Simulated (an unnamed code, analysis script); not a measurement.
# MnF3 monolayer: exchange from constrained states, part 2 of 2

Wanted: the stiffness of the order of a MnF3 monolayer against turning one moment and its images, from self-consistent constrained states.

unnamed code; LDA, PAW (harder files).

So far. Step 2 (The collinear state): The run ends antiferromagnetic, with a net moment of 0 μB a cell. Only this order was typed.

### Step 3. Turned states in one run

Level of this step: unnamed-code DFT on spinors, a batch of states with constrained moment directions (unnamed code).

A canted state is in general not stationary, so a lock holds the direction of each moment by a field that the run finds for itself, whatever its sign. One batch solves all states on one mesh, so that their energies can be subtracted.

The input counts atoms from 0. Atom 1 (Mn) is the turned one, and with it all its lattice images, and atoms 0 and 1 are the pair of the four-state map.

Input file input.yaml:

```yaml
crystal:
  lattice:
    - [5.241841, 0.0, 0.0]
    - [-2.263993, 4.727709, 0.0]
    - [0.0, 0.0, 17.082065]
  atoms:
    - { symbol: Mn, position: [0.672650429, 0.339758321, 0.5], spin: 2.99, spin_axis: [0.0, 0.0, 1.0] }
    - { symbol: Mn, position: [0.3397583218, 0.6726504282, 0.5], spin: 2.99, spin_axis: [0.0, 0.0, -1.0] }
    - { symbol: F, position: [0.6537012199, 0.0466262686, 0.4422563796] }
    - { symbol: F, position: [0.04662627, 0.6537012227, 0.4422563776] }
    - { symbol: F, position: [0.3907851744, 0.3907851738, 0.4427988913] }
    - { symbol: F, position: [0.6216235762, 0.6216235756, 0.5572011087] }
    - { symbol: F, position: [0.9657824814, 0.3587075301, 0.5577436204] }
    - { symbol: F, position: [0.3587075273, 0.96578248, 0.5577436224] }
kpoints:
  mp_grid: { grid: [2, 2, 1] }
hamiltonian:
  xc: lda
  pseudopotentials: { kind: paw, source: dft }
scf:
  occupations: { method: fermi_dirac, width: 0.02 }
  max_iter: 120
  convergence: { dr2_threshold: 1.0e-08 }
basis:
  ecutwfc: 1050.0
magnetization:
  noncollinear: true
magnetic_configurations:
  lock: { kind: axis }
  seed: rotate
  angular_fan:
    site: 1
    rotation_axis: [0, 1, 0]
    angles_deg: [0, 10, 20, 45, 90, 180]
  four_state: { pairs: [[0, 1]], components: [xx], spectator_axis: [0, 0, 1] }
```

Started as:

```
dft run input.yaml --threads 4 --pin off --max-ram 8192MiB --backend cpu --events-out ev --progress --plain --runs-dir out
```

Numbers of over 12 decimals in the logs are rounded to 6 here.

The program printed:

```text
[...]
Crystal: 8 atoms, lattice volume = 423.326 Å³
Basis set: ecut = 1050 eV, 32687 PW (Γ)
Bands: 88, of which v1, the nominal top of the filled ones, is band 72 counted from 1 (71 counted from 0)
Symmetry: 2 space group operations
k-points: 4 (irreducible under 1 space group operation)
[...]
Starting moments: Σ|m| = 5.98 μB on 2 of 8 sites
[...]
SCF iter   1: F=-12438.562567 eV  HF=-12447.690522 eV  |F-HF|=9.13e0  |Δ(HF+E_count)|=         —  Δρ=5.80e-2  dr2=1.13e1  dr2_m=2.88e0  ethr=1.61e-2  |M|=1.83e-15 ∫|m|=7.53e0 μB  |m|>n=1.1e-2 m-floor=7.8e-3 τ_xc=2.1e-28  β_m=0.30  ⟨swp⟩=2.0  Hψ=1659  notcnv=0
[...]
spin=Noncollinear: Resta preconditioning applied to the charge; magnetization (m_x, m_y, m_z) channels mix plain (no charge-response kernel on spin).
[...]
SCF iter  15: F=-12445.779514 eV  HF=-12445.779514 eV  |F-HF|=3.09e-11  |Δ(HF+E_count)|=  5.46e-11  Δρ=4.68e-8  dr2=6.13e-12  dr2_m=1.62e-12  ethr=3.03e-12 (applied; sched 1.00e-12)  |M|=2.44e-9 ∫|m|=7.57e0 μB  |m|>n=2.8e-2 m-floor=8.8e-5 τ_xc=2.1e-25  ⟨swp⟩=2.0  Hψ=640  notcnv=0
SCF 1 converged in 15 iterations: F = -12445.779514 eV  dr2 = 6.13e-12
[...]
── magnetic configuration reference member: converged ──
── magnetic configuration member 1/10: J0-1.xx.pp ──
[...]
SCF 1 converged in 12 iterations: F = -12445.657857 eV  dr2 = 7.68e-13
── member 1 J0-1.xx.pp: converged ──
── magnetic configuration member 2/10: J0-1.xx.pm ──
Symmetry: 1 space group operations
k-points: 4
[...]
SCF 1 converged in 8 iterations: F = -12445.779514 eV  dr2 = 6.76e-11
── member 2 J0-1.xx.pm: converged ──
── magnetic configuration member 3/10: J0-1.xx.mp ──
[...]
SCF 1 converged in 8 iterations: F = -12445.779514 eV  dr2 = 6.76e-11
── member 3 J0-1.xx.mp: converged ──
── magnetic configuration member 4/10: J0-1.xx.mm ──
[...]
SCF 1 converged in 12 iterations: F = -12445.657857 eV  dr2 = 7.80e-13
── member 4 J0-1.xx.mm: converged ──
── magnetic configuration member 5/10: fan1.0 ──
[...]
SCF 1 converged in 8 iterations: F = -12445.779514 eV  dr2 = 6.79e-11
── member 5 fan1.0: converged ──
── magnetic configuration member 6/10: fan1.10 ──
[...]
SCF 1 converged in 11 iterations: F = -12445.778716 eV  dr2 = 1.70e-10
[...]
── member 6 fan1.10: converged ──
── magnetic configuration member 7/10: fan1.20 ──
[...]
SCF 1 converged in 12 iterations: F = -12445.776338 eV  dr2 = 4.55e-11
── member 7 fan1.20: converged ──
── magnetic configuration member 8/10: fan1.45 ──
[...]
SCF 1 converged in 13 iterations: F = -12445.763856 eV  dr2 = 8.28e-11
── member 8 fan1.45: converged ──
── magnetic configuration member 9/10: fan1.90 ──
[...]
SCF 1 converged in 13 iterations: F = -12445.723384 eV  dr2 = 5.51e-10
── member 9 fan1.90: converged ──
── magnetic configuration member 10/10: fan1.180 ──
[...]
SCF 1 converged in 12 iterations: F = -12445.657857 eV  dr2 = 7.68e-13
── member 10 fan1.180: converged ──
SCF converged after 15 iterations
Stability not checked: this state was not tested for a lower state beside it, because a magnetisation constraint still acts at the end of the SCF (magnetization_constraint; see scf.lower_state_search)
Magnetization: |M| = 0.0000 μB,  M = (+0.0000, -0.0000, -0.0000) μB
Absolute magnetization: 7.5897 μB (∫|m|, with the PAW one-centre terms)
  site 0: m = (+0.0000, -0.0000, +2.9902) μB, |m| = 2.9902 μB  (R = 0.74 Å)
  site 1: m = (+0.0000, -0.0000, -2.9902) μB, |m| = 2.9902 μB  (R = 0.74 Å)
  site 2: m = (+0.0000, +0.0000, +0.0092) μB, |m| = 0.0092 μB  (R = 0.74 Å)
  site 3: m = (-0.0000, -0.0000, -0.0092) μB, |m| = 0.0092 μB  (R = 0.74 Å)
  site 4: m = (+0.0000, -0.0000, -0.0000) μB, |m| = 0.0000 μB  (R = 0.78 Å)
  site 5: m = (+0.0000, -0.0000, +0.0000) μB, |m| = 0.0000 μB  (R = 0.78 Å)
  site 6: m = (-0.0000, -0.0000, +0.0092) μB, |m| = 0.0092 μB  (R = 0.74 Å)
  site 7: m = (-0.0000, +0.0000, -0.0092) μB, |m| = 0.0092 μB  (R = 0.74 Å)
--- Magnetisation constraints (ε_frz = 1.0e-4 eV) ---
  site  kind           target                      achieved (μB)             |Δ|max (μB)  g (eV/μB)                    λ_eff  esc  ok   flags
  0     per_site_axis  ê (+0.000, +0.000, +1.000)  (+0.000, -0.000, +2.990)  1.02e-9      (+2.0e-9, -3.9e-10, +0.0e0)  1.000  0    yes
  1     per_site_axis  ê (+0.000, +0.000, -1.000)  (+0.000, -0.000, -2.990)  8.36e-10     (+1.2e-9, -1.7e-9, +0.0e0)   1.000  0    yes
Free energy (F): -12445.779514 eV
[...]
Internal energy: -12445.779514 eV  (E = F + TS)
E sigma→0 (E₀):  -12445.779514 eV
Fermi energy:    -4.063523 eV
[...]
--- Band table (eV) ---
  k-point 0: bands = [... 68 lower, -5.6626, -5.6626, -4.6940, -4.6940, -3.2984, -3.2984, -2.8016, -2.8016, ... 12 higher]
  k-point 1: bands = [... 68 lower, -5.6903, -5.6903, -4.7890, -4.7890, -3.4155, -3.4155, -2.7601, -2.7601, ... 12 higher]
  k-point 2: bands = [... 68 lower, -5.6903, -5.6903, -4.7890, -4.7890, -3.4155, -3.4155, -2.7601, -2.7601, ... 12 higher]
  k-point 3: bands = [... 68 lower, -5.7155, -5.7155, -4.7929, -4.7929, -3.4001, -3.4001, -2.7211, -2.7211, ... 12 higher]
--- Magnetic configurations: 10 members + reference (common group order 1, 4 k-points under it; axis lock λ = 1 eV/μ_B², moment radius default, seed rotate, symmetry detected) ---
  F: the free energy, without the constraint's penalty, at the texture the member reached; Δ(F+E_count)@target: (F + electron-count term + first-order target correction) against the reference's — the energy at the target texture, the difference a fit consumes
  member                      status             F (eV) Δ(F+E_count)@target (meV)  max|Δm| μB  max|g| eV/μB  outer  esc   |G|
  reference                converged     -12445.7795137                    +0.000     1.02e-9       2.04e-9      0    0     2
  J0-1.xx.pp               converged     -12445.6578573                  +121.656    1.98e-11      3.95e-11      0    0     2
  J0-1.xx.pm               converged     -12445.7795137                    -0.000    1.17e-11      2.34e-11      0    0     1
  J0-1.xx.mp               converged     -12445.7795137                    -0.000    1.25e-11      2.51e-11      0    0     1
  J0-1.xx.mm               converged     -12445.6578573                  +121.656    1.21e-11      2.41e-11      0    0     2
  fan1.0                   converged     -12445.7795137                    -0.000    1.03e-12      2.05e-12      0    0     2
  fan1.10                  converged     -12445.7787160                    +0.807     1.53e-3       3.07e-3      0    0     1
[...]
fan1.45                  converged     -12445.7638560                   +15.824     6.45e-3       1.29e-2      0    0     1
[...]
fan1.180                 converged     -12445.6578573                  +121.656    3.77e-13      7.53e-13      0    0     2
  no lower state was looked for behind 11 of the runs: none is made under a magnetisation constraint held to the close
```

Elapsed: 5.6 min, on 4 threads of Intel Xeon Platinum 8488C (Sapphire Rapids), shared host; peak memory 5.5 GiB.

The column dr2 measures how far the density is from self-consistency, as an energy; F and HF (Harris–Foulkes) agree once it is small.

The batch gives an energy and a set of moments for each member that converges.

### Step 4. Reading the batch

All numbers here come from the batch. Energies are free energies plus the run's first-order correction to the targets, less the reference.

```csv
angle (°),energy (meV a cell),turned moment (μB)
0,0.00,2.990
10,0.81,2.991
20,3.21,2.992
45,15.82,2.998
90,56.53,3.020
180,121.66,3.057
```

A fit E(θ) = A (1 − cos θ) + B sin²θ to the 5 turned states whose moment kept its size within 15 % gives A = 60.8 meV and B = -4.23 meV, with an r.m.s. miss of 0.066 meV. A > 0 favours the reference's alignment.

Four states with the pair along the Cartesian axes ±a and ±b give J_ab = −(E₊₊ − E₊₋ − E₋₊ + E₋₋)/8 for unit vectors and ordered pairs, summed over the partner's lattice images.

E = -sum over ordered pairs e.J.e (each pair twice); positive J favours parallel moments. Four-state couplings:

```csv
component,J summed over the partner's images (meV)
xx,-30.41
```

### Step 5. Outcome

* energy at 180°: 122 meV a cell
* turned moment: 2.99 μB at 0°, 3.06 μB at 180°
* bilinear term A: 60.8 meV
* biquadratic term B: -4.23 meV
* J_xx, summed over images: -30.4 meV

What this shows: Every turn costs energy, 122 meV a cell at 180°, so the antiferromagnetic reference is stable against this one rotation; no orders other than those typed and the 180° state were run. The turned moment keeps its size within 2.2 %. The biquadratic term is 6.9 % of the bilinear one, so a Heisenberg term alone is not enough; B < 0 softens the collinear states, though not enough for a canted minimum. With two magnetic atoms a cell and E = −Σ J e·e over ordered pairs, the couplings of one atom to all images of the other sum to -30.4 meV. The four collinear states favour opposed moments of the pair, with J_xx = -30.4 meV over all images. Spin–orbit coupling is switched off, and couplings of the turned atom to its own lattice images don't enter, since these turn with it. Without a U, semilocal functionals delocalise the d or f electrons of such compounds, which shrinks moments, overestimates superexchange, narrows or closes the gap and can change the order.

[Logs and program files are shortened in this print: banners, set-up blocks, solver, clock and traceback lines can be left out without a mark of their own.]

[Logs are printed without paths, hosts, clocks, repeated set-up lines and the standing remarks that a program may print on its own settings, such as how far it seeks lower states.]

[Hosts, paths, dates, database ids (printed as entryN), source tags and the programs' standing remarks are cut or masked in the printed files.]
